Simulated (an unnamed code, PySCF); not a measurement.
C$_{3}$H$_{8}$MgS, singlet, at a GFN2-xTB geometry (such geometries of metal compounds can be far from the true shape). Base run: CASSCF(2,3)/6-31G (PySCF).

PySCF was given this input:
```python
from pyscf import gto, scf, mcscf
import numpy

mol = gto.M(
    atom='''
Mg   -0.795936    0.878452   -0.090328
C    -0.739386   -1.017566   -1.043377
C    -0.728388   -2.035347    0.084767
C     0.576142   -1.047480   -1.803113
H    -1.563712   -1.240219   -1.729496
H    -0.524824   -3.040433   -0.297308
H     0.055954   -1.791596    0.809841
H    -1.690911   -2.059064    0.602938
H     0.557177   -0.356680   -2.650432
H     0.782224   -2.050659   -2.188832
H     1.404316   -0.770536   -1.141472
S     0.957481    1.421035    1.405204
H     0.561088    2.633550    1.765766
''',
    basis='6-31g',
    charge=0,
    spin=0,
    verbose=3,
)

mf = scf.RHF(mol)
mf.kernel()
mc = mcscf.CASSCF(mf, 3, 2)
mc.fix_spin_(ss=0.0)
mc.kernel()
occ = numpy.linalg.eigvalsh(mc.fcisolver.make_rdm1(mc.ci, mc.ncas, mc.nelecas))[::-1]
ss = mc.fcisolver.spin_square(mc.ci, mc.ncas, mc.nelecas)[0]
print('natural occupations', occ.round(4), ' <S^2>', round(ss, 4))
```

Programs used: unnamed code, PySCF; a row that names a program was run with it.

Each row names what was changed in the base input (with any setting that the change needs).

```csv
change,ΔE vs base (mEh),natural occupations,<S^2> of the state,outcome
base,0.000,1.94 0.06 0.00,0.00,converged
start = MP2 natural orbitals,0.000,1.94 0.06 0.00,0.00,converged
code = unnamed,0.020,-,-,converged
"active space = 8 electrons, 8 orbitals",-39.406,1.99 1.98 1.98 1.95 0.06 0.02 0.02 0.01,0.00,converged
conv_tol = 1e-5,0.002,1.94 0.06 0.00,0.00,converged
"active space = 6 electrons, 6 orbitals",-18.082,1.99 1.98 1.94 0.06 0.02 0.01,0.00,converged
orbitals = fixed (CASCI); correction = SC-NEVPT2,-342.3,2.00 0.00 0.00,0.00,converged
solver = newton,0.000,1.94 0.06 0.00,0.00,converged
correction = SC-NEVPT2,-345.8,1.94 0.06 0.00,0.00,converged
"active space = 8 electrons, 6 orbitals",-,-,-,not converged
orbitals = fixed (CASCI),19.084,2.00 0.00 0.00,0.00,converged
```

Active orbitals are taken around the Fermi level unless the row says otherwise; CASSCF can end in different local minima, and two programs can end on different orbitals. State-averaged rows give the lowest state.
